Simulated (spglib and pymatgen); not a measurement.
Space group P2₁/c (No. 14); a = 7.916 Å, b = 10.393 Å, c = 16.173 Å, α = γ = 90.00°, β = 119.15°

```tsv
atom	site	symmetry	x	y	z
Cs	4e	1	0.8387	0.1155	0.1024
Cs	4e	1	0.5936	0.0141	0.3295
Hg	4e	1	0.1793	0.2209	0.4253
Br	4e	1	0.8473	0.4701	0.0891
Br	4e	1	0.3020	0.1717	0.0939
Br	4e	1	0.4083	0.3245	0.3666
Br	4e	1	0.1715	0.8125	0.1891
```

### Question
Which lines does a powder of this crystal give with Cu Kα radiation (λ = 1.54184 Å)?

### Answer
Simulated powder pattern, Cu Kα, λ = 1.54184 Å (kinematic, ideal powder, no thermal factors, no anomalous dispersion; the 30 strongest lines at most, above 1 %, up to 2θ = 90°):

```tsv
2θ (°)	d (Å)	I/Imax (%)	hkl
15.17	5.841	39	(012)
15.39	5.756	35	(110)
15.42	5.747	47	(-1 1 2)
21.41	4.151	18	(-1 2 2)
21.94	4.051	43	(102)
21.99	4.042	57	(-1 0 4)
22.46	3.958	100	(-2 0 2)
23.57	3.775	22	(112)
25.22	3.531	62	(004)
25.53	3.489	32	(023)
25.77	3.457	20	(200)
26.49	3.365	36	(031)
28.70	3.110	41	(032)
28.82	3.097	42	(130)
28.84	3.096	48	(-1 3 2)
29.02	3.077	28	(-1 1 5)
29.07	3.072	53	(-2 2 3)
31.12	2.874	21	(-2 2 4)
32.08	2.790	42	(033)
33.66	2.663	25	(104)
34.23	2.620	26	(221)
35.18	2.551	16	(-2 1 6)
36.33	2.473	17	(034)
39.18	2.299	19	(-3 0 6)
43.09	2.099	18	(232)+(-3 3 3)
43.17	2.096	16	(-2 3 6)
43.58	2.077	20	(-3 3 2)
45.85	1.979	33	(-4 0 4)
49.97	1.825	18	(-2 5 1)
52.38	1.747	19	(-1 5 5)
```

Structure: Materials Project mp-1192922, relaxed with DFT. Analysis: spglib and pymatgen, 0.01 Å.
